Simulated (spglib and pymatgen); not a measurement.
Space group R-3m, hexagonal axes (No. 166); a = 3.989 Å, b = 3.989 Å, c = 24.994 Å, α = 90.00°, β = 90.00°, γ = 120.00°

```
atom  site  symmetry       x       y       z
----  ----  --------  ------  ------  ------
Ca      3a       -3m  0.0000  0.0000  0.0000
Ga      6c        3m  0.0000  0.0000  0.4513
As      6c        3m  0.0000  0.0000  0.2563
```

Question: List the strongest reflections for neutron radiation (λ = 1.5401 Å).

Answer: Simulated powder pattern, neutron, λ = 1.5401 Å (kinematic, ideal powder, no thermal factors, coherent scattering alone; the 30 strongest lines at most, above 1 %, up to 2θ = 90°):

| 2θ (°) | I/Imax (%) | hkl |
|---|---|---|
| 21.31 | 17 | (0006) |
| 26.01 | 23 | (1 0 -1 1) |
| 29.51 | 100 | (1 0 -1 4) |
| 32.20 | 10 | (0009) |
| 36.14 | 35 | (1 0 -1 7) |
| 44.70 | 44 | (1 0 -1 10) |
| 45.42 | 94 | (1 1 -2 0) |
| 47.86 | 49 | (0 1 -1 11) |
| 50.69 | 21 | (1 1 -2 6) |
| 53.08 | 6.5 | (0 2 -2 1) |
| 55.10 | 33 | (0 2 -2 4) |
| 56.76 | 23 | (1 1 -2 9) |
| 58.09 | 9.4 | (0 1 -1 14) |
| 59.37 | 15 | (0 2 -2 7) |
| 65.50 | 16 | (1 0 -1 16) |
| 65.62 | 24 | (0 2 -2 10) |
| 68.11 | 28 | (2 0 -2 11) |
| 69.39 | 4.9 | (0 1 -1 17) |
| 72.39 | 8.2 | (2 1 -3 1) |
| 74.05 | 16 | (1 1 -2 15) |
| 74.09 | 43 | (2 1 -3 4) |
| 76.68 | 6.4 | (2 0 -2 14) |
| 77.79 | 21 | (2 1 -3 7) |
| 80.63 | 4.8 | (0 0 0 21) |
| 81.88 | 30 | (0 1 -1 20) |
| 83.31 | 12 | (0 2 -2 16) |
| 83.42 | 36 | (2 1 -3 10) |
| 83.93 | 39 | (3 0 -3 0) |
| 85.71 | 43 | (1 2 -3 11) |
| 87.85 | 10.0 | (3 0 -3 6)+(0 3 -3 6) |

Coordinates from mp-1070099 of the Materials Project (computed, not measured). Worked out with spglib and pymatgen to 0.01 Å.
